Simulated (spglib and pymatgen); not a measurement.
Film: SmOs2, P6₃/mmc (No. 194), a = b = 5.3093 Å, c = 9.0641 Å, α = β = 90.00°, γ = 120.00°.

Substrate: Ge, Fd-3m, origin choice 1 (No. 227), a = b = c = 5.6749 Å, α = β = γ = 90.00°; face (111).

### Question
How well do low-index faces of SmOs2 match Ge (111)? Give a small common cell within about 3 % in length and 1 % in angle.

### Answer
Several could match; the one computed here: lattice matching after Zur and McGill, cells up to 250 Å², about 3 % in length and 1 % in angle, strain as put on the film; geometry alone, chemistry at the interface ignored.

```json
[
 {"film face": "(001)", "film meshes": "4", "substrate meshes": "7", "area (Å²)": "97.6", "side 1 (Å)": "10.62", "side 2 (Å)": "10.62", "angle (°)": "60.0", "strain 1 (%)": "-0.0", "strain 2 (%)": "-0.0"},
 {"film face": "(100)", "film meshes": "4", "substrate meshes": "14", "area (Å²)": "195.2", "side 1 (Å)": "10.62", "side 2 (Å)": "18.39", "angle (°)": "90.0", "strain 1 (%)": "+1.1", "strain 2 (%)": "+0.3"},
 {"film face": "(110)", "film meshes": "none", "substrate meshes": "–", "area (Å²)": "–", "side 1 (Å)": "–", "side 2 (Å)": "–", "angle (°)": "–", "strain 1 (%)": "–", "strain 2 (%)": "–"},
 {"film face": "(101)", "film meshes": "none", "substrate meshes": "–", "area (Å²)": "–", "side 1 (Å)": "–", "side 2 (Å)": "–", "angle (°)": "–", "strain 1 (%)": "–", "strain 2 (%)": "–"}
]
```

Ge: The structure is the DFT-relaxed one (GGA, GGA+U or r2SCAN) of Materials Project entry mp-32.

The structure is the DFT-relaxed one (GGA, GGA+U or r2SCAN) of Materials Project entry mp-570007. (spglib and pymatgen; tolerance 0.01 Å.)
